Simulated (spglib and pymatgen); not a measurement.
BaSn$_{3}$Pd: a form to analyse

Space group I4mm (No. 107); a = b = 4.937 Å, c = 11.270 Å, α = β = γ = 90.00°

| atom | site | symmetry | x | y | z |
|---|---|---|---|---|---|
| Ba | 2a | 4mm | 0.0000 | 0.0000 | 0.0000 |
| Sn | 4b | 2mm. | 0.0000 | 0.5000 | 0.2495 |
| Sn | 2a | 4mm | 0.0000 | 0.0000 | 0.4126 |
| Pd | 2a | 4mm | 0.0000 | 0.0000 | 0.6504 |

### Question
List the spots of the zero-order Laue zone for the beam along [010].

### Answer
one of each Friedel pair, out to 0.66 1/Å (kinematic intensities, thin crystal, no double diffraction; above 0.5 % of the strongest):

```
hkl     g (1/Å)  d (Å)  I (%)
------  -------  -----  -----
002       0.177  5.635    1.8
103       0.334  2.990     26
1 0 -3    0.334  2.990     26
004       0.355  2.818     26
200       0.405  2.468    100
202       0.442  2.261    1.5
2 0 -2    0.442  2.261    1.5
105       0.488  2.050     17
1 0 -5    0.488  2.050     17
006       0.532  1.878    3.0
204       0.539  1.857     12
2 0 -4    0.539  1.857     12
107       0.653  1.531    3.1
1 0 -7    0.653  1.531    3.1
303       0.663  1.507    7.9
3 0 -3    0.663  1.507    7.9
```

Structure: Materials Project mp-11269, relaxed with DFT. By spglib and pymatgen, symprec 0.01 Å.
